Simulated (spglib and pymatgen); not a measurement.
## Sm4(FeB2)3: one structure

A powder of Sm4(FeB2)3 is trigonal.

Simulated powder pattern, Mo Kα, λ = 0.71073 Å (kinematic, ideal powder, no thermal factors, no anomalous dispersion; the 18 strongest lines at most, above 1 %, up to 2θ = 45°):

```json
[
 {"2θ (°)": "8.97", "I/Imax (%)": "8.0"},
 {"2θ (°)": "10.95", "I/Imax (%)": "34"},
 {"2θ (°)": "12.68", "I/Imax (%)": "8.1"},
 {"2θ (°)": "15.25", "I/Imax (%)": "100"},
 {"2θ (°)": "15.53", "I/Imax (%)": "27"},
 {"2θ (°)": "17.08", "I/Imax (%)": "18"},
 {"2θ (°)": "18.81", "I/Imax (%)": "71"},
 {"2θ (°)": "21.83", "I/Imax (%)": "11"},
 {"2θ (°)": "26.57", "I/Imax (%)": "25"},
 {"2θ (°)": "26.74", "I/Imax (%)": "12"},
 {"2θ (°)": "26.88", "I/Imax (%)": "18"},
 {"2θ (°)": "27.69", "I/Imax (%)": "8.9"},
 {"2θ (°)": "28.81", "I/Imax (%)": "17"},
 {"2θ (°)": "30.77", "I/Imax (%)": "13"},
 {"2θ (°)": "32.75", "I/Imax (%)": "14"},
 {"2θ (°)": "34.76", "I/Imax (%)": "10"},
 {"2θ (°)": "41.10", "I/Imax (%)": "10"},
 {"2θ (°)": "42.66", "I/Imax (%)": "12"}
]
```

Problem. Index the lines and give the lattice centring and cell parameters.

Solution. Centring R, a = b = 5.3575 Å, c = 22.3438 Å, α = β = 90.00°, γ = 120.00°. Lines: 8.97° (1 0 -1 1), 10.95° (0006), 12.68° (0 1 -1 5), 15.25° (1 1 -2 0), 15.53° (1 0 -1 7), 17.08° (0 1 -1 8), 18.81° (1 1 -2 6), 21.83° (0 2 -2 7), 26.57° (3 0 -3 0), 26.74° (2 1 -3 7), 26.88° (1 1 -2 12), 27.69° (1 2 -3 8), 28.81° (3 0 -3 6)+(0 3 -3 6), 30.77° (2 2 -4 0), 32.75° (2 2 -4 6), 34.76° (3 0 -3 12)+(0 3 -3 12), 41.10° (4 1 -5 0), 42.66° (4 1 -5 6)+(1 4 -5 6). The structure behind the pattern has space group R-3m, hexagonal axes (No. 166); the lines alone need not fix it.

Coordinates from mp-1104274 of the Materials Project (computed, not measured). By spglib and pymatgen, symprec 0.01 Å.
